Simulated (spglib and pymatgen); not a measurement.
## Gd(SiOs)2: a form to analyse

This cell was written in a non-standard basis with a shifted origin.

```
CELL_PARAMETERS angstrom
     -4.92199     6.70335     6.45322
      4.75384     5.44981     3.84023
     -0.86420    -7.33708    -7.49835
ATOMIC_POSITIONS crystal
  Gd 0.25565 0.85697 0.91133
  Os 0.00565 0.35697 0.66133
  Os 0.50565 0.35697 0.16133
  Si 0.62458 0.59483 0.01812
  Si 0.88672 0.11911 0.80454
```

Problem. What is the symmetry of this crystal? Give space group, standard cell and sites.

Solution. Tetragonal, point group 4/mmm, Pearson symbol tI10; the primitive cell holds 5 atoms. Sites, in one of the equivalent choices of origin:

Space group I4/mmm (No. 139); a = b = 4.182 Å, c = 9.660 Å, α = β = γ = 90.00°

```csv
atom,site,symmetry,x,y,z
Gd,2a,4/mmm,0.0000,0.0000,0.0000
Si,4e,4mm,0.0000,0.0000,0.3689
Os,4d,-4m2,0.0000,0.5000,0.2500
```

Coordinates from mp-21408 of the Materials Project (computed, not measured). (spglib and pymatgen; tolerance 0.01 Å.)
